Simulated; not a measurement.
DFT, PBE, plane waves, the program's default PAW files: Pt(111) slab of 4 layers, 2x2, S adatom, atoms displaced (Pt16S), unrelaxed, 17 atoms. Basis and mesh were picked for this test and aren't claimed converged.

```yaml
cell: 5.55, 5.55, 18.40 Å; 90, 90, 60°
distance_to_the_nearest_atom: 1.99 to 2.74 Å
task: single point
k mesh: 6×6×1
hamiltonian.xc: pbe
kind_of_files: paw
scf.occupations.method: fermi_dirac
scf.occupations.width: 0.05 eV
scf.initial_density.chi_scale: 0.1
output.forces: true
binding of workers (--pin): off
k-point pools (--kpoint-pools): 1
memory maximum (--max-ram): 8GiB
accuracy: medium (default)
basis.precision: auto (default)
basis.xc_grid: 2 (default)
scf.eigensolver.kind: auto (default)
scf.convergence.dr2_threshold: 1e-07 (default)
scf.lower_state_search: light (default)
k-points after symmetry: 20
bands_at_the_start: 176
electrons: 294
plane waves at Γ: 9673
cutoff (eV): 420
FFT grid: 40×40×125
symmetry_operations: 1
```

Settings of this run: scf.mixing.algorithm = auto, scf.mixing.preconditioner = kerker; 4 threads.

| iteration | dr2 (eV) | Hψ |
|---|---|---|
| 1 | 2.41e2 | 14210 |
| 2 | 5.88e1 | 6970 |
| 3 | 4.07e1 | 5166 |
| 4 | 1.67e1 | 4094 |
| 5 | 4.58e0 | 3304 |
| 6 | 1.34e0 | 4659 |
| 7 | 4.90e-1 | 5072 |
| 8 | 3.42e-1 | 3318 |
| 9 | 1.53e-1 | 4229 |
| 10 | 1.01e-1 | 3228 |
| 11 | 1.02e-1 | 3228 |
| 12 | 5.77e-2 | 3225 |
| 13 | 2.85e-2 | 3767 |
| 14 | 5.17e-2 | 3577 |
| … | … | … |
| 21 | 5.34e-3 | 3255 |
| 22 | 5.71e-3 | 3225 |
| 23 | 2.87e-3 | 3225 |
| 24 | 1.87e-3 | 4034 |
| 25 | 1.59e-3 | 3626 |
| 26 | 6.26e-4 | 3460 |
| 27 | 2.35e-3 | 4886 |
| 28 | 4.34e-4 | 3231 |
| … | … | … |
| 34 | 3.76e-6 | 3833 |
| 35 | 2.92e-6 | 5430 |
| 36 | 7.72e-7 | 5412 |
| 37 | 1.06e-6 | 5774 |
| 38 | 4.34e-7 | 5335 |
| 39 | 1.31e-7 | 4519 |
| 40 | 1.04e-7 | 10601 |
| 41 | 9.37e-8 | 8793 |

It converged after 41 SCF iterations.

Question: Which change of one setting makes this cycle converge in far fewer steps?

Answer: Several could match; the one computed here: scf.mixing.preconditioner = auto (default) (14 SCF iterations) or scf.mixing.preconditioner = ldos (14 SCF iterations), all else kept. The other changes of this size gave: scf.mixing.preconditioner = local_kerker (19); scf.mixing.preconditioner = none (28); scf.mixing.algorithm = broyden (43); scf.mixing.preconditioner = kerker_dos (45). In that run the program took: scf.mixing.algorithm MSR1, scf.mixing.preconditioner LDOS, scf.eigensolver.kind band_cg, --slots 4. The first change moves the result by: energy under 0.001 meV/atom, forces (largest component) 0.066 meV/Å. Counts are of single runs.

Keys are those of the program.
